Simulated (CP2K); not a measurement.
CP2K 2026.2, DFT, PBE, Gaussian and plane waves, DZVP-MOLOPT bases, GTH-PBE potentials: Te, atoms displaced (from the phase in space group 26, mp-1178952), 4 atoms. Basis and mesh were picked for this test and aren't claimed converged.

| Quantity | Result |
|---|---|
| cell | 3.13, 4.74, 8.99 Å; 90, 90, 90° |
| distance to the nearest atom | 3.05 to 3.07 Å |
| task | scf |
| basis | Te=DZVP-MOLOPT-SR-GTH-q6 |
| GLOBAL/RUN_TYPE | ENERGY_FORCE |
| GLOBAL/PRINT_LEVEL | LOW |
| QS/METHOD | GPW |
| QS/EPS_DEFAULT | 1e-12 |
| MGRID/CUTOFF | 280 Ry |
| MGRID/REL_CUTOFF | 50 Ry |
| SCF/SCF_GUESS | ATOMIC |
| SCF/EPS_SCF | 1e-06 |
| SCF/MAX_SCF | 150 |
| SCF/DIAGONALIZATION/ALGORITHM | STANDARD |
| SCF/ADDED_MOS | 6 |
| SCF/SMEAR/METHOD | FERMI_DIRAC |
| SCF/SMEAR/ELECTRONIC_TEMPERATURE | [K] 300 |
| KPOINTS/SCHEME | MONKHORST-PACK 6 4 2 |
| KPOINTS/GAMMA_CENTERED | T |
| GLOBAL/PREFERRED_DIAG_LIBRARY | ELPA (default) |
| MGRID/NGRIDS | 4 (default) |
| basis functions | 52 |

Settings of this run: SCF/MIXING/METHOD = BROYDEN_MIXING, SCF/MIXING/ALPHA = 0.05, SCF/MIXING/NBUFFER = 8, SCF/MIXING/NSKIP = 0, SCF/MIXING/BETA = 0.5; 2 ranks.

| step | method | convergence | change of energy (Ha) |
|---|---|---|---|
| 1 | NoMix/Diag. | 0.31300110 | -3.28E+01 |
| 2 | Broy./Diag. | 0.00274522 | -4.39E-02 |
| 3 | Broy./Diag. | 0.05040800 | 1.77E-01 |
| 4 | Broy./Diag. | 0.00400281 | 2.81E-02 |
| 5 | Broy./Diag. | 0.01251734 | 1.52E-02 |
| 6 | Broy./Diag. | 0.00202548 | 5.73E-03 |
| 7 | Broy./Diag. | 0.00300245 | 8.28E-03 |
| 8 | Broy./Diag. | 0.00082649 | 1.10E-03 |
| 9 | Broy./Diag. | 0.00086245 | 4.71E-04 |
| 10 | Broy./Diag. | 0.00017797 | -2.99E-05 |
| 11 | Broy./Diag. | 0.00010576 | -9.64E-05 |
| 12 | Broy./Diag. | 0.00001101 | -9.01E-05 |
| 13 | Broy./Diag. | 0.00004494 | -2.55E-04 |
| 14 | Broy./Diag. | 0.00000764 | -7.66E-05 |
| 15 | Broy./Diag. | 0.00001395 | -3.24E-05 |
| 16 | Broy./Diag. | 0.00000361 | 9.31E-07 |
| 17 | Broy./Diag. | 0.00000331 | -1.67E-06 |
| 18 | Broy./Diag. | 0.00000447 | -9.17E-06 |
| 19 | Broy./Diag. | 0.00000241 | -1.50E-05 |
| 20 | Broy./Diag. | 0.00000098 | -7.36E-06 |

It converged after 20 SCF steps.

**Question.** Which change of one setting makes this cycle converge in far fewer steps?

**Answer.** This is not unique; one that fits is SCF/MIXING/ALPHA = 0.8 (11 SCF steps), all else kept. The other changes of this size gave: SCF/MIXING/ALPHA = 0.4 (12); SCF/MIXING/ALPHA = 0.6 (12); SCF/MIXING/ALPHA = 0.3 (12); SCF/MIXING/ALPHA = 0.1 (16); SCF/MIXING/ALPHA = 0.02 (24). The first change moves the result by: energy under 0.001 meV/atom, forces (largest component) 0.0022 meV/Å. Counts are of single runs.
